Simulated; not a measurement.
Input file for the program: R-CCSD(T)/aug-cc-pV(D+d)Z on PH3 (SMILES P). Files ending in .json are basis or fitting sets from the Basis Set Exchange.

Input for the program:
```yaml
crystal:
  periodic: [false, false, false]
  atoms:
    - {symbol: P, position_ang: [-0.34391695, -0.01234497, -0.17922877]}
    - {symbol: H, position_ang: [0.09115328, -1.31062611, 0.18881513]}
    - {symbol: H, position_ang: [-0.02942802, -0.19998314, -1.55006455]}
    - {symbol: H, position_ang: [0.90720725, 0.58561092, 0.11644381]}
basis:
  gaussian:
    orbitals: aug-cc-pV_D+d_Z.json
magnetization: {spin_polarized: false}
correlation: {method: ccsd_t, electrons: outside_noble_gas}
scf: {lower_state_search: off}
```

It printed:

```
Functional definition: HF
[...]
these checks for a lower state are left out or cut short: stability, starts, cluster_reference, orbital_swaps, neighbouring_geometries, increment
integrals: 0.03 GiB planned
574 factors; integrals over basis functions are off by at most 8.4e-4 eV
mean field: 0.09 GiB planned
mean field evaluation 1: about -9318.6963 eV, gradient 9.6e0 eV
mean field evaluation 2: about -9318.6965 eV, gradient 9.6e0 eV
mean field evaluation 4: about -9319.2804 eV, gradient 9.3e-1 eV
mean field evaluation 8: about -9319.2877 eV, gradient 2.9e-4 eV
mean field -9319.28770573 eV, -342.4775063453 hartree, gradient 4.1e-7 eV, S^2 0.000000; 0 other end points of the search recorded, 0 dependent functions left out
5 core orbitals not correlated
reference -9319.28770573 eV, -342.4775063453 hartree; 4, 4 occupied and 50, 50 virtual orbitals, 574 factors
second order -3.86731329 eV of doubles, -0.00000000 eV of singles
coupled cluster: 0.10 GiB planned
cycle   1  -4.46479689 eV  change   -6.0e-1 eV  update   5.8e-2
cycle   2  -4.67416038 eV  change   -2.1e-1 eV  update   2.0e-2
cycle   3  -4.68363652 eV  change   -9.5e-3 eV  update   5.1e-3
cycle   4  -4.68237193 eV  change    1.3e-3 eV  update   1.6e-3
cycle   5  -4.68199538 eV  change    3.8e-4 eV  update   4.7e-4
cycle   6  -4.68194884 eV  change    4.7e-5 eV  update   1.3e-4
cycle   7  -4.68196464 eV  change   -1.6e-5 eV  update   4.4e-5
cycle   8  -4.68196978 eV  change   -5.1e-6 eV  update   1.4e-5
cycle   9  -4.68196658 eV  change    3.2e-6 eV  update   3.6e-6
perturbative correction -0.13022972 eV, -0.0047858538 hartree
Total energy: -9324.09990202 eV, -342.6543512972 hartree
Checks for a lower state left out: stability, starts, cluster_reference, orbital_swaps, neighbouring_geometries, increment
```

Self-consistency was reached.

Cost: about 0.6 core-seconds (a rough figure).
